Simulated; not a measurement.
Refining one setting for Rb₂InAgF₆ (Fm-3m, 10 atoms in the cell)

```
CELL_PARAMETERS angstrom
      0.00000     4.57582     4.57582
      4.57582     0.00000     4.57582
      4.57582     4.57582     0.00000
ATOMIC_POSITIONS crystal
  Rb 0.25000 0.25000 0.25000
  Rb 0.75000 0.75000 0.75000
  In 0.00000 0.00000 0.00000
  Ag 0.50000 0.50000 0.50000
  F  0.23163 0.23163 0.76837
  F  0.76837 0.76837 0.23163
  F  0.76837 0.23163 0.23163
  F  0.23163 0.76837 0.76837
  F  0.23163 0.76837 0.23163
  F  0.76837 0.23163 0.76837
```

Method: HSE06, default PAW files made with PBE (plane waves).

The starting cell comes from a database of computed structures (which also holds hypothetical and non-ambient phases and stackings), without a prior relaxation at this level. Its lattice was rescaled by a random factor within 2.5 % of one. The program's pressure includes its estimate of the finite-basis (Pulay) stress.

Held fixed: basis.ecutwfc = 420 eV; hamiltonian.xc = hse06; hamiltonian.pseudopotentials = {kind: paw} (the program's default PAW files); scf.occupations.method = gaussian; scf.occupations.width = 0.05 eV.

ΔF is the free energy per atom less that of the last row (4 4 4).

The series runs over kpoints.mp_grid.grid = 1 1 1; 2 2 2; 3 3 3; 4 4 4.

Problem. From which setting on does the pressure stay within 0.1 GPa of the last one?

Solution. From kpoints.mp_grid.grid = 2 2 2 on; the one before it is off by 3.5 GPa. The value it settles on is -2.78 GPa at this level of theory and with the other settings as held.

Problem. From which setting on does the energy stay within 10 meV/atom of the last one?

Solution. From kpoints.mp_grid.grid = 2 2 2 on; the one before it is off by 200 meV/atom.

```tsv
kpoints.mp_grid.grid	ΔF (meV/atom)	pressure (GPa)	largest force (eV/Å)	gap on the mesh (eV)	k-points	iterations	rough core time (s)
1 1 1	197.9	0.73	0.849	3.864	1	15	20
2 2 2	1.14	-2.75	0.528	3.749	3	17	50
3 3 3	-0.04	-2.78	0.520	3.748	4	17	100
4 4 4	0.00	-2.78	0.520	3.748	8	17	200
```

Gaps are taken between levels on the mesh.

Keys are those of the program.
